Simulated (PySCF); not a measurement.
Gas-phase reaction: Sn(OH)2 + 2 SnO + 2 F → SnH2F2 + 2 SnO2

Energies from PySCF, thermal terms from the rigid-rotor harmonic-oscillator model, ideal gas at 1 bar. † marks an energy on the PBE0/def2-TZVP geometry and frequencies; other levels use their own. MP2 and CCSD(T) freeze the core. Open shells (unrestricted): F (multiplicity 2, electronic degeneracy 6); the rest are closed-shell singlets. Spin-orbit splitting is ignored; it lowers the true energy and changes the entropy of F. B3LYP is the form with VWN-RPA correlation. Sn: scalar-relativistic def2 core potential, no spin-orbit coupling. Sn(OH)2, SnH2F2, SnO2: computed as isolated molecules; such fragments, hydroxides, amides, oligomers or adducts are transient or little studied in the gas. MP2 isn't extrapolated to the basis-set limit; its ΔH°(298 K) is -193.0 kJ in def2-SVP and -261.5 kJ in def2-TZVPP. CCSD(T) isn't extrapolated to the basis-set limit; its ΔH°(298 K) is -122.1 kJ in def2-SVP and -216.5 kJ in def2-TZVPP. The harmonic model lacks anharmonicity and excited electronic states, which grow with temperature; levels with a mode under 35 cm⁻¹ are left out. Internal rotation in Sn(OH)2 is treated as a harmonic vibration of one conformer, which makes the entropy rough. Warning, large T1 diagnostic: SnO, SnO2 (CCSD(T)/def2-SVP†).

ΔH° and ΔS° at 298 K: B3LYP/def2-TZVP† -203 kJ, -276 J/K; CCSD(T)/def2-SVP† -122 kJ, -276 J/K; HF/def2-TZVP† 105 kJ, -276 J/K; MP2/def2-SVP† -193 kJ, -276 J/K; PBE/def2-SVP -255 kJ, -271 J/K; PBE0/def2-SVP† -147 kJ, -276 J/K.

Problem. With the heat capacities included, give log10 K (1 bar) at 600, 1400, 1600, 1800, 2500 K from B3LYP/def2-TZVP†, CCSD(T)/def2-SVP†, HF/def2-TZVP†, MP2/def2-SVP†, PBE/def2-SVP, PBE0/def2-SVP†.

Solution. 
```csv
T (K),B3LYP/def2-TZVP†,CCSD(T)/def2-SVP†,HF/def2-TZVP†,MP2/def2-SVP†,PBE/def2-SVP,PBE0/def2-SVP†
600,3.2,-3.8,-23.6,2.4,8.0,-1.6
1400,-6.7,-9.8,-18.2,-7.1,-4.5,-8.8
1600,-7.6,-10.3,-17.7,-8.0,-5.6,-9.5
1800,-8.3,-10.7,-17.3,-8.6,-6.5,-9.9
2500,-9.8,-11.5,-16.3,-10.0,-8.4,-11.0
```
